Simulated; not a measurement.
Spectroscopic constants of NaMg-, closed-shell singlet (lowest of 2S+1 = 1, 3 at CCSD(T)/def2-TZVPP on PBE0 minima; our sources give no spin for the ground state, which may be another).

The constants come from a fifth-degree fit in 1/R (seven points, main isotopes). In def2 and cc sets the state is the lowest found near the PBE0 minimum, followed along R. The singlet is held restricted. HF and MP2 rows in def2 and cc sets belong to the determinant that coupled cluster picked by its CCSD energy.

Correlated levels freeze the inner cores; with def2 sets outer-core shells near the valence are correlated too.

The values were computed with an electronic-structure code.

Energies at MP2/def2-TZVPP:

| R (Å) | E (hartree) |
|---|---|
| 3.581350 | -361.82381313 |
| 3.677622 | -361.82421037 |
| 3.766193 | -361.82445306 |
| 3.866317 | -361.82461289 |
| 3.966441 | -361.82467466 |
| 4.081968 | -361.82464953 |
| 4.216750 | -361.82451978 |

**Question.** With a reduced mass of 11.7384 u, find the minimum, the force constant and the constants.

**Answer.** A fifth-degree polynomial in 1/R puts the minimum at r_e = 3.9923 Å with force constant 3.21 N/m. Then ω_e = (1/2πc)√(k/μ) = 68 cm⁻¹ and B_e = h/(8π²cμr_e²) = 0.09010 cm⁻¹; the cubic and quartic terms give α_e = 0.0014 and ω_e x_e = 0.65 cm⁻¹.

Doubts at one or more of the structures used: a restricted determinant that unrestricted orbitals would lower (MP2/def2-TZVPP).
